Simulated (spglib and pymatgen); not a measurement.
Space group Amm2 (No. 38); a = 4.095 Å, b = 4.040 Å, c = 24.569 Å, α = 90.00°, β = 90.00°, γ = 90.00°

```tsv
atom	site	symmetry	x	y	z
Tb	2b	mm2	0.5000	0.5000	0.4026
Tb	2b	mm2	0.5000	0.5000	0.0334
Tb	2a	mm2	0.0000	0.0000	0.2181
Fe	2a	mm2	0.0000	0.0000	0.3448
Fe	2a	mm2	0.0000	0.0000	0.0901
Si	2a	mm2	0.0000	0.0000	0.6286
Si	2a	mm2	0.0000	0.0000	0.4375
Si	2b	mm2	0.5000	0.5000	0.6281
Si	2a	mm2	0.0000	0.0000	0.9974
Si	2a	mm2	0.0000	0.0000	0.8067
Si	2b	mm2	0.5000	0.5000	0.2089
Si	2b	mm2	0.5000	0.5000	0.8069
```

### Question
List the strongest reflections for Mo Kα radiation (λ = 0.71073 Å).

### Answer
Simulated powder pattern, Mo Kα, λ = 0.71073 Å (kinematic, ideal powder, no thermal factors, no anomalous dispersion; the 30 strongest lines at most, above 1 %, up to 2θ = 45°):

```tsv
2θ (°)	d (Å)	I/Imax (%)	hkl
9.96	4.095	25	(006)+(100)
10.50	3.885	41	(102)
11.26	3.623	40	(013)
13.08	3.121	9.9	(015)
14.29	2.857	46	(111)
15.05	2.714	20	(113)
15.41	2.650	13	(017)
16.46	2.482	100	(115)
16.63	2.457	70	(108)+(0 0 10)
18.08	2.262	25	(019)
18.38	2.225	12	(117)
19.99	2.048	34	(200)+(0 0 12)
20.26	2.020	30	(020)+(202)
20.95	1.955	9.0	(0 1 11)
22.87	1.792	12	(122)
23.00	1.783	14	(213)
23.96	1.712	12	(0 1 13)+(215)
25.45	1.613	12	(1 0 14)
26.11	1.573	9.6	(2 0 10)
26.33	1.560	39	(128)+(0 2 10)
27.08	1.518	17	(219)+(0 1 15)
28.61	1.438	24	(220)+(0 2 12)
28.92	1.423	8.5	(1 1 15)
30.37	1.357	8.7	(226)+(302)
31.95	1.291	20	(1 1 17)+(311)
32.75	1.261	11	(1 2 14)
33.01	1.251	14	(315)
33.28	1.241	9.1	(2 2 10)
33.36	1.238	13	(135)
39.12	1.061	8.1	(328)
```

Coordinates from mp-1208504 of the Materials Project (computed, not measured). By spglib and pymatgen, symprec 0.01 Å.
